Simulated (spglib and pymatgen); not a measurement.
```yaml
crystal:
  lattice:
    - [-2.96832, 2.96832, 4.78566]
    - [2.96832, -2.96832, 4.78566]
    - [2.96832, 2.96832, -4.78566]
  atoms:
    - { symbol: Ge, position: [0.75000, 0.25000, 0.50000] }
    - { symbol: Ge, position: [0.00000, 0.00000, 0.00000] }
    - { symbol: Se, position: [0.63704, 0.62500, 0.51204] }
    - { symbol: Se, position: [0.37500, 0.88704, 0.01204] }
    - { symbol: Se, position: [0.11296, 0.12500, 0.48796] }
    - { symbol: Se, position: [0.87500, 0.36296, 0.98796] }
```

Question: Write the same structure as an XYZ file.

Answer: 
```xyz
6
Lattice="-2.9683 2.9683 4.7857 2.9683 -2.9683 4.7857 2.9683 2.9683 -4.7857" Properties=species:S:1:pos:R:3 pbc="T T T"
Ge     0.0000     2.9683     2.3928
Ge     0.0000     0.0000     0.0000
Se     1.4842     1.5556     3.5892
Se     1.5556    -1.4842     5.9821
Se     1.4842     1.4127    -1.1964
Se     1.4127     4.4525     1.1964
```

The structure is the DFT-relaxed one (GGA, GGA+U or r2SCAN) of Materials Project entry mp-10074. By spglib and pymatgen, symprec 0.01 Å.
